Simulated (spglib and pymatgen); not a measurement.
Film: SnHgF6, R-3, hexagonal axes (No. 148), a = b = 5.2298 Å, c = 15.2984 Å, α = β = 90.00°, γ = 120.00°.

Substrate: MgO, Fm-3m (No. 225), a = b = c = 4.1940 Å, α = β = γ = 90.00°; face (001).

Question: How well do low-index faces of SnHgF6 match MgO (001)? Give a small common cell within about 3 % in length and 1 % in angle.

Answer: This is not unique; one that fits is lattice matching after Zur and McGill, cells up to 250 Å², about 3 % in length and 1 % in angle, strain as put on the film; geometry alone, chemistry at the interface ignored.

```tsv
film face	film meshes	substrate meshes	area (Å²)	side 1 (Å)	side 2 (Å)	angle (°)	strain 1 (%)	strain 2 (%)
(001)	8	21	184.7	8.90	20.76	90.0	-1.8	-0.8
(100)	none	–	–	–	–	–	–	–
(110)	3	16	140.7	10.69	13.26	82.9	+0.5	+1.2
(012)	4	14	123.1	5.93	20.76	90.0	+0.1	-0.8
```

MgO: Structure: Materials Project mp-1265, relaxed with DFT.

Coordinates from mp-36508 of the Materials Project (computed, not measured). Worked out with spglib and pymatgen to 0.01 Å.
